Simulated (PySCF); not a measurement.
Gas-phase reaction: 4 CuH + O2 → 4 Cu + 2 H2O

Method: PySCF energies plus ideal-gas RRHO corrections (1 bar). † marks an energy on the PBE0/def2-TZVP geometry and frequencies; other levels use their own. Open shells (unrestricted): O2 (multiplicity 3), Cu (multiplicity 2); the rest are closed-shell singlets. B3LYP is the form with VWN-RPA correlation. Cu: all electrons, no relativistic terms.

```
level               ΔH°(298 K), kJ
------------------  --------------
B3LYP/def2-TZVP†               ___
HF/def2-TZVP†                 -567
M06-2X/def2-TZVP†             -441
PBE/def2-SVP                   ___
PBE0/def2-SVP†                 ___
PBE0/def2-TZVP                -316
LDA/def2-TZVP†                 ___
ωB97M-V/def2-TZVP†            -268
```

Q: Fill in the missing entries.

A: 
- B3LYP/def2-TZVP†, ΔH°(298 K), kJ: -296
- PBE/def2-SVP, ΔH°(298 K), kJ: -76
- PBE0/def2-SVP†, ΔH°(298 K), kJ: -226
- LDA/def2-TZVP†, ΔH°(298 K), kJ: -167
